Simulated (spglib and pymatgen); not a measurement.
**InPd₂: a form to analyse**

The cell below is in an arbitrary setting: basis, origin, orientation and order of atoms are not standard.

```cif
data_In4Pd8
_chemical_formula_sum 'In4 Pd8'
_space_group_name_H-M_alt 'P 1'
_space_group_IT_number 1
_cell_length_a 10.06608
_cell_length_b 10.91510
_cell_length_c 8.30609
_cell_angle_alpha 40.450
_cell_angle_beta 34.396
_cell_angle_gamma 70.511
loop_
_space_group_symop_operation_xyz
  'x, y, z'
loop_
_atom_site_label
_atom_site_type_symbol
_atom_site_fract_x
_atom_site_fract_y
_atom_site_fract_z
_atom_site_occupancy
In1 In 0.18614 0.94838 0.58581 1
In2 In 0.03686 0.44838 0.03609 1
In3 In 0.68614 0.94838 0.38681 1
In4 In 0.53686 0.44838 0.23509 1
Pd1 Pd 0.20616 0.94838 0.89358 1
Pd2 Pd 0.28995 0.94838 0.15147 1
Pd3 Pd 0.93305 0.44838 0.47043 1
Pd4 Pd 0.78995 0.94838 0.61353 1
Pd5 Pd 0.01684 0.44838 0.72832 1
Pd6 Pd 0.51684 0.44838 0.58290 1
Pd7 Pd 0.43305 0.44838 0.00837 1
Pd8 Pd 0.70616 0.94838 0.03900 1
```

Determine the space group and list the independent atoms.

Orthorhombic, point group mmm, Pearson symbol oP12; the primitive cell holds 12 atoms. Sites, in one of the equivalent choices of origin:

Space group Pnma (No. 62); a = 5.6864 Å, b = 4.2206 Å, c = 8.3061 Å, α = 90.00°, β = 90.00°, γ = 90.00°

| atom | site | symmetry | x | y | z |
|---|---|---|---|---|---|
| In | 4c | .m. | 0.1754 | 0.7500 | 0.4005 |
| Pd | 4c | .m. | 0.4284 | 0.2500 | 0.2310 |
| Pd | 4c | .m. | 0.1553 | 0.7500 | 0.0727 |

Structure: Materials Project mp-22646, relaxed with DFT. Analysis: spglib and pymatgen, 0.01 Å.
